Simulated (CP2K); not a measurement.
Band structure of SrAl2 (P1, 6 atoms in the cell).

```
SrAl2
1.0
    5.83893     0.00000     0.00000
    2.91946     5.05666     0.00000
    2.91946     1.68555     4.76746
Sr Al
2 4
Direct
  0.99459   0.98938   0.00871
  0.25824   0.25768   0.24565
  0.62351   0.61752   0.62898
  0.12190   0.62370   0.63453
  0.62450   0.63207   0.11010
  0.62726   0.12965   0.62204
```

Method: LDA (Pade form), GPW, DZVP-MOLOPT-SR-GTH basis, GTH-PADE potentials (GTH_POTENTIALS) in CP2K.

Settings: CUTOFF = 500 Ry; REL_CUTOFF = 60 Ry; SMEAR/METHOD = GAUSSIAN; SIGMA = 0.1 eV; KPOINTS/SCHEME = MACDONALD 4 4 4 0.125 0.125 0.125; XC_FUNCTIONAL = PADE; Sr/BASIS_SET = DZVP-MOLOPT-SR-GTH-q10; Sr/POTENTIAL = GTH-PADE-q10; Al/BASIS_SET = DZVP-MOLOPT-SR-GTH-q3; Al/POTENTIAL = GTH-PADE-q3; METHOD = GPW; EPS_DEFAULT = 1e-10; EXTRAPOLATION = USE_GUESS; NGRIDS = 5.

The starting cell comes from a database of computed structures (which also holds hypothetical and non-ambient phases and stackings), without a prior relaxation at this level. Its atoms were displaced at random from the sites of space group no. 227. Values carry the incompleteness of an atom-centred basis.

Levels in eV from the Fermi level, bands 12 to 17:
| point | 12 | 13 | 14 | 15 | 16 | 17 |
|---|---|---|---|---|---|---|
| Γ | -2.23 | -2.18 | -1.53 | -1.49 | -1.46 | -1.05 |
| X | -3.11 | -2.29 | -2.27 | 0.93 | 0.99 | 1.69 |
| W | -3.73 | -0.86 | -0.81 | -0.57 | -0.53 | 1.38 |
| K | -3.18 | -1.95 | -0.84 | 0.06 | 0.08 | 0.86 |
| L | -3.06 | -2.50 | -0.86 | -0.83 | 0.93 | 1.05 |
| U | -3.16 | -1.94 | -0.83 | -0.02 | 0.13 | 0.91 |

Bands cross the Fermi level along this path, so the cell is metallic at this level.

Higher empty bands are left out: an atom-centred basis made for the valence describes them poorly.
